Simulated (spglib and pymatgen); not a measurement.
This cell was written in a non-standard basis with a shifted origin.

```xyz
12
Lattice="3.0947 3.0947 7.8660 -3.0947 3.0947 7.8660 3.0947 0.0000 7.8660" Properties=species:S:1:pos:R:3 pbc="T T T"
Mo     2.3288     3.5508    14.8806
Mo     0.7815     2.0035     5.4828
Mo     2.3288     0.4562     7.0146
Mo     0.7815     5.0982    13.3487
N      0.7815     2.0035    11.1538
N      2.3288     3.5508     9.2095
N      3.8761     2.0035    11.1538
N     -0.7659     3.5508     9.2095
Ta     0.7815     2.0035     8.8856
Ta    -0.7659     3.5508    11.4777
Ta     0.7815     5.0982    16.7516
Ta     2.3288     3.5508    11.4777
```

Question: Determine the space group and list the independent atoms.

Answer: Tetragonal, point group 4/mmm, Pearson symbol tP6; the primitive cell holds 6 atoms. Sites, in one of the equivalent choices of origin:

Space group P4/nmm, origin choice 1 (No. 129); a = 3.0947 Å, b = 3.0947 Å, c = 7.8660 Å, α = 90.00°, β = 90.00°, γ = 90.00°

| atom | site | symmetry | x | y | z |
|---|---|---|---|---|---|
| Ta | 2c | 4mm | 0.5000 | 0.0000 | 0.3352 |
| Mo | 2c | 4mm | 0.0000 | 0.5000 | 0.0974 |
| N | 2c | 4mm | 0.0000 | 0.5000 | 0.3764 |

Structure: Materials Project mp-9587, relaxed with DFT. Worked out with spglib and pymatgen to 0.01 Å.
